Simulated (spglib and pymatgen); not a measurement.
## Ag(Mo$_{3}$S$_{4}$)$_{2}$ structure problem

```yaml
crystal:
  lattice:
    - [4.70485, 2.71634, 3.63483]
    - [-4.70485, 2.71634, 3.63483]
    - [0.00000, -5.43269, 3.63483]
  atoms:
    - { symbol: Ag, position: [0.00000, 0.00000, 0.00000] }
    - { symbol: Mo, position: [0.55329, 0.40740, 0.21567] }
    - { symbol: Mo, position: [0.44671, 0.59260, 0.78433] }
    - { symbol: Mo, position: [0.21567, 0.55329, 0.40740] }
    - { symbol: Mo, position: [0.78433, 0.44671, 0.59260] }
    - { symbol: Mo, position: [0.40740, 0.21567, 0.55329] }
    - { symbol: Mo, position: [0.59260, 0.78433, 0.44671] }
    - { symbol: S, position: [0.72922, 0.13299, 0.38333] }
    - { symbol: S, position: [0.27078, 0.86701, 0.61667] }
    - { symbol: S, position: [0.38333, 0.72922, 0.13299] }
    - { symbol: S, position: [0.61667, 0.27078, 0.86701] }
    - { symbol: S, position: [0.13299, 0.38333, 0.72922] }
    - { symbol: S, position: [0.86701, 0.61667, 0.27078] }
    - { symbol: S, position: [0.77623, 0.77623, 0.77623] }
    - { symbol: S, position: [0.22377, 0.22377, 0.22377] }
```

Problem. Convert this structure to an XYZ file.

Solution. 
```xyz
15
Lattice="4.7048 2.7163 3.6348 -4.7048 2.7163 3.6348 0.0000 -5.4327 3.6348" Properties=species:S:1:pos:R:3 pbc="T T T"
Ag     4.7048     2.7163     3.6348
Mo     0.6864     1.4379     4.2759
Mo    -0.6864    -1.4379     6.6286
Mo    -1.5884    -0.1245     4.2759
Mo     1.5884     0.1245     6.6286
Mo     0.9021    -1.3134     4.2759
Mo    -0.9021     1.3134     6.6286
S      2.8052     0.2595     4.5273
S     -2.8052    -0.2595     6.3772
S     -1.6274     2.2996     4.5273
S      1.6274    -2.2996     6.3772
S     -1.1778    -2.5591     4.5273
S      1.1778     2.5591     6.3772
S      0.0000     0.0000     8.4644
S      0.0000     0.0000     2.4401
```

The structure is the DFT-relaxed one (GGA, GGA+U or r2SCAN) of Materials Project entry mp-35109. Analysis: spglib and pymatgen, 0.01 Å.
